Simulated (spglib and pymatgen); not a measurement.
## Pr(Ge2Rh3)2 in P-6m2

Space group P-6m2 (No. 187); a = b = 7.167 Å, c = 3.875 Å, α = β = 90.00°, γ = 120.00°

```
atom  site  symmetry       x       y       z
----  ----  --------  ------  ------  ------
Pr      1e      -6m2  0.6667  0.3333  0.0000
Ge      1a      -6m2  0.0000  0.0000  0.0000
Ge      3k       mm2  0.0649  0.5325  0.5000
Rh      3j       mm2  0.1998  0.3995  0.0000
Rh      3k       mm2  0.2645  0.1322  0.5000
```

All Ge atoms are moved by 0.15 Å along [010], the rest is kept.

Problem. What space group results, and how do the sites split?

Solution. Monoclinic, point group m (order 2, from 12), Pearson symbol mP11. Geometry alone; nothing is said of energy. Sites in one of the equivalent settings:

Space group Pm (No. 6); a = 7.167 Å, b = 3.875 Å, c = 7.167 Å, α = 90.00°, β = 120.00°, γ = 90.00°

```csv
atom,site,symmetry,x,y,z
Pr,1a,m,0.6667,0.0000,0.3333
Ge,1a,m,0.0000,0.0000,0.0209
Ge,1b,m,0.4675,0.5000,0.5534
Ge,1b,m,0.0649,0.5000,0.5534
Ge,1b,m,0.4675,0.5000,0.9560
Rh,1a,m,0.1998,0.0000,0.8002
Rh,1a,m,0.6005,0.0000,0.8002
Rh,1a,m,0.1998,0.0000,0.3995
Rh,1b,m,0.8678,0.5000,0.1322
Rh,1b,m,0.2645,0.5000,0.1322
Rh,1b,m,0.8678,0.5000,0.7355
```

The structure is the DFT-relaxed one (GGA, GGA+U or r2SCAN) of Materials Project entry mp-1102817. Analysis: spglib and pymatgen, 0.01 Å.
